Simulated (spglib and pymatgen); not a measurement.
**NaCa3RuO6: a form to analyse**

```
CELL_PARAMETERS angstrom
      4.65848     2.68957     3.75908
     -4.65848     2.68957     3.75908
      0.00000    -5.37914     3.75908
ATOMIC_POSITIONS crystal
  Na 0.25000 0.25000 0.25000
  Na 0.75000 0.75000 0.75000
  Ca 0.10491 0.39508 0.75000
  Ca 0.89508 0.60491 0.25000
  Ca 0.75000 0.10491 0.39508
  Ca 0.25000 0.89508 0.60491
  Ca 0.39508 0.75000 0.10492
  Ca 0.60491 0.25000 0.89508
  Ru 0.50000 0.50000 0.50000
  Ru 0.00000 0.00000 0.00000
  O  0.20979 0.55760 0.43252
  O  0.79021 0.44240 0.56748
  O  0.43252 0.20979 0.55760
  O  0.56748 0.79021 0.44240
  O  0.55760 0.43252 0.20979
  O  0.44240 0.56748 0.79021
  O  0.06748 0.94240 0.29021
  O  0.93252 0.05760 0.70979
  O  0.94240 0.29021 0.06748
  O  0.05760 0.70979 0.93252
  O  0.29021 0.06748 0.94240
  O  0.70979 0.93252 0.05760
```

Problem. Compute the reciprocal basis b1, b2, b3 (a_i·b_j = 2π δ_ij).

Solution. rows in 1/Å:
```
 0.6744   0.3894   0.5572
-0.6744   0.3894   0.5572
 0.0000  -0.7787   0.5572
```

Zone volume 0.8778 Å⁻³.

Problem. How many irreducible k-points remain of a Γ-centred 5×5×5 mesh, with time reversal?

Solution. 19 of 125.

Coordinates from mp-6281 of the Materials Project (computed, not measured). Worked out with spglib and pymatgen to 0.01 Å.
